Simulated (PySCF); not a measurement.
Gas-phase reaction: AlF2 + 5 H ⇌ AlH3 + 2 HF

Energies from PySCF, thermal terms from the rigid-rotor harmonic-oscillator model, ideal gas at 1 bar. † marks an energy on the PBE0/def2-TZVP geometry and frequencies; other levels use their own. CCSD(T) freezes the core. Open shells (unrestricted): AlF2 (multiplicity 2), H (multiplicity 2); the rest are closed-shell singlets. B3LYP is the form with VWN-RPA correlation. AlH3: computed as isolated molecules; such fragments, hydroxides, amides, oligomers or adducts are transient or little studied in the gas. CCSD(T) isn't extrapolated to the basis-set limit.

B3LYP/def2-TZVP† gives ΔH°(298 K) = -860 kJ.

Problem. What do PBE/def2-SVP, LDA/def2-TZVP†, CCSD(T)/def2-SVP† give?

Solution. PBE/def2-SVP: -787 kJ; LDA/def2-TZVP†: -914 kJ; CCSD(T)/def2-SVP†: -824 kJ. For scale, ΔH°(298 K) is -860 kJ at this level, -861 kJ at ωB97M-V/def2-TZVP†, and runs from -1023 to -526 kJ over the 20 levels computed.
